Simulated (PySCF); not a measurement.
CH3Cl2NbS, multiplicity 1. Atoms are numbered in the order given.

```xyz
8

Nb    -0.1002    -0.0220     0.0000
S      0.6958    -2.0064     0.0000
Cl     0.4089     1.0666     1.9578
Cl     0.4089     1.0666    -1.9578
C     -2.2029    -0.3459     0.0000
H     -2.5052    -0.9139    -0.8957
H     -2.6966     0.6429     0.0000
H     -2.5052    -0.9139     0.8957
```

The structure is a stationary point at B3LYP-D3(BJ)/def2-SVP. The multiplicity is an assumed one; no other spin state was optimised. The structure was generated by enumeration; whether it is a known compound was not checked. The def2 effective core potentials stand for the cores of Nb; spin–orbit coupling is left out.

Calculation: PBE/def2-TZVP in PySCF.

ESP charges are fitted to the potential on shells at 1.4 to 2.0 van der Waals radii. Atomic charges (e):

| atom | Löwdin | Mulliken | ESP fit |
|---|---|---|---|
| Nb1 | -0.35 | 1.07 | 0.47 |
| S2 | 0.18 | -0.34 | -0.19 |
| Cl3 | 0.12 | -0.32 | -0.12 |
| Cl4 | 0.12 | -0.32 | -0.12 |
| C5 | -0.49 | -0.58 | -0.58 |
| H6 | 0.14 | 0.17 | 0.18 |
| H7 | 0.14 | 0.16 | 0.18 |
| H8 | 0.14 | 0.17 | 0.18 |
